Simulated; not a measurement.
The structure below was handed to an optimiser as a first guess. Al(Me)3(NH3), ligands placed rigidly round Al1: trigonal monopyramidal.

```xyz
17

Al     0.0089     0.0140    -0.5554
C      0.0089     0.0140     1.4533
H      0.8610     0.5097     1.9297
H     -0.0034    -1.0036     1.8564
H     -0.8818     0.5004     1.8626
C      2.0170     0.0140    -0.5554
H      2.4386     1.0228    -0.4877
H      2.4892    -0.4506    -1.4283
H      2.4109    -0.5262     0.3116
C     -0.9950     1.7528    -0.5554
H     -0.3792     2.5704    -0.1663
H     -1.8772     1.7173     0.0922
H     -1.3565     2.0939    -1.5307
N     -1.0549    -1.8286    -0.5554
H     -1.6062    -1.9233     0.2916
H     -0.4021    -2.6040    -0.6074
H     -1.6781    -1.8729    -1.3555
```
Charge 0, spin multiplicity 1.

Problem. Does this structure survive relaxation with B3LYP (VWN5)/def2-TZVP, restricted, and what comes out?

Solution. After 19 energy evaluations the energy has fallen by 163.0 kJ/mol and the intended bonds are there, in a shape that is four-coordinate with largest angles of 117° and 117°. The end point (C3v): minimum.

Final distances Al1–C2 1.989 Å, Al1–C6 1.989 Å, Al1–C10 1.989 Å, Al1–N14 2.103 Å; angles at Al1 100, 100, 100, 117, 117, 117°.

Bonds are judged by distance (1.2 times the sum of covalent radii, 1.32 for bridging hydrogen, 1.5 where pieces are held stiffly; atoms across a flat four-ring of two O, N, S or halogen bridges, and doubly bridged s-block atoms, are not joined).
